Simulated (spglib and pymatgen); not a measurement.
## Ba2As structure problem

```
CELL_PARAMETERS angstrom
     -2.55352     2.55352     9.02890
      2.55352    -2.55352     9.02890
      2.55352     2.55352    -9.02890
ATOMIC_POSITIONS crystal
  Ba 0.31593 0.31593 0.00000
  Ba 0.68407 0.68407 0.00000
  Ba 0.00000 0.50000 0.50000
  Ba 0.50000 0.00000 0.50000
  As 0.13225 0.13225 0.00000
  As 0.86775 0.86775 0.00000
```

Compute the reciprocal basis b1, b2, b3 (a_i·b_j = 2π δ_ij).

rows in 1/Å:
```
0.0000  1.2303  0.3479
1.2303  0.0000  0.3479
1.2303  1.2303  0.0000
```

Zone volume 1.053 Å⁻³.

How many irreducible k-points remain of a Γ-centred 9×9×9 mesh, with time reversal?

75 of 729.

The structure is the DFT-relaxed one (GGA, GGA+U or r2SCAN) of Materials Project entry mp-2768. Worked out with spglib and pymatgen to 0.01 Å.
